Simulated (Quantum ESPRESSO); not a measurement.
## Electric field gradients in Ba2SO (changed cell)

```
CELL_PARAMETERS angstrom
      4.11380     0.00000     0.00000
     -2.05690     3.56265     0.00000
      0.00000     0.00000     7.26524
ATOMIC_POSITIONS crystal
  Ba 0.33333 0.66667 0.22051
  Ba 0.66667 0.33333 0.77949
  S  0.00000 0.00000 0.50000
  O  0.00000 0.00000 0.00000
```
The cell was made here from a computed Materials Project entry: one of 2 O replaced by S, cell and atoms relaxed (PBE without dispersion, pw.x of a modified build of Quantum ESPRESSO, symmetry kept). The parent is BaO in P6₃/mmc; whether this form has been observed was not checked. The swapped cell is a model, not a known phase. Stability against distortions was not tested.

Computed: field gradients by the PAW reconstruction of the field gradient on a scalar-relativistic PBE ground state (Quantum ESPRESSO, JTH datasets), 22.5 Ha, k-mesh 7×7×4 through Γ.

```
site             site symmetry  Vzz (10²¹ V/m²)   η_Q   ∣C_Q∣ (MHz)
---------------  -------------  ---------------  ----  ------------
Ba (atoms 1, 2)             3m            -7.34  0.00  43.5 (¹³⁷Ba)
S (atom 3)                 -3m             0.62  0.00    1.02 (³³S)
O (atom 4)                 -3m            -0.64  0.00    0.40 (¹⁷O)
```

Quadrupole moments taken as inputs (sizes, barn, from the tables of PySCF and pymatgen): ¹³⁷Ba 0.245, ³³S 0.0678, ¹⁷O 0.0256.

Convention: |Vzz| is the largest principal value, η_Q = (Vxx − Vyy)/Vzz, |C_Q| = |eQVzz/h|. Cores are frozen. Against all-electron runs on small test molecules, this scheme's |Vzz| missed by −3 % on S, −2 to +6 % on O. Ba had no test against all-electron runs. Spin–orbit coupling is left out, a limit on Ba.
